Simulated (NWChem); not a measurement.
Species: CH$_{4}$GeN$_{2}$O; SMILES [O]1[Ge@@H]([N]=C1)[NH2]

```xyz
9

N     -0.0230     1.7994    -0.7445
Ge     0.0337     0.3686     0.3218
N      1.1544    -1.0487    -0.1604
C      0.0719    -1.7307    -0.3204
O     -1.0990    -1.1226    -0.1196
H     -0.5707     2.6143    -0.4957
H      0.0895     1.6906    -1.7457
H     -0.1945     0.8026     1.7712
H      0.0377    -2.7937    -0.6129
```
Atoms are numbered in this order, from 1.

Results from NWChem. Geometry: optimised at PBE0/def2-SVP. Total energies compare along this basis series because the functional is fixed.

```json
[
 {"level": "PBE/pcseg-1", "basis functions": "103", "energy (Ha)": "-2301.4047", "highest occupied level (eV)": "-5.88", "orbital gap (eV)": "4.92", "dipole (D)": "2.95"},
 {"level": "PBE/aug-pcseg-1", "basis functions": "164", "energy (Ha)": "-2301.4273", "highest occupied level (eV)": "-6.09", "orbital gap (eV)": "4.79", "dipole (D)": "2.86"},
 {"level": "PBE/pcseg-2", "basis functions": "219", "energy (Ha)": "-2301.8271", "highest occupied level (eV)": "-6.01", "orbital gap (eV)": "4.86", "dipole (D)": "2.88"},
 {"level": "PBE/STO-3G", "basis functions": "42", "energy (Ha)": "-2274.6893", "highest occupied level (eV)": "-1.85", "orbital gap (eV)": "4.76", "dipole (D)": "3.24"},
 {"level": "PBE/def2-SVP", "basis functions": "108", "energy (Ha)": "-2301.2443", "highest occupied level (eV)": "-5.62", "orbital gap (eV)": "4.87", "dipole (D)": "3.05"}
]
```
